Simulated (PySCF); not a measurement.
H5Si2, SMILES [SiH2-][SiH3], charge -1.

Geometry optimised at PBE0-D3(BJ)/def2-SVPD.

Two levels are set side by side: PBE/def2-TZVPD (PySCF) and PBE0/def2-TZVPD (PySCF). Same geometry, gas phase. Differences are taken from unrounded values.

```csv
quantity,PBE
orbital gap (eV),3.14
highest occupied level (eV),0.25
lowest empty level (eV),3.40
mean polarisability (bohr³),105.1
```

These are the PBE values. What does PBE0 give? (An estimate is asked for; the answer gives what the named calculation found.)


```
quantity                      PBE0  PBE minus PBE0
---------------------------  -----  --------------
orbital gap (eV)              4.52           -1.37
highest occupied level (eV)  -0.61            0.87
lowest empty level (eV)       3.90           -0.51
mean polarisability (bohr³)  100.0             5.1
```

Without exact exchange PBE keeps part of each electron's self-repulsion, which lifts occupied levels and narrows the gap. Loosely held outer electrons make PBE densities more polarisable. Differences between two approximate levels are no errors against the true value.

Rough cost on one machine, each run with all the roots and properties that it gave: PBE0 against PBE within a factor of 2.
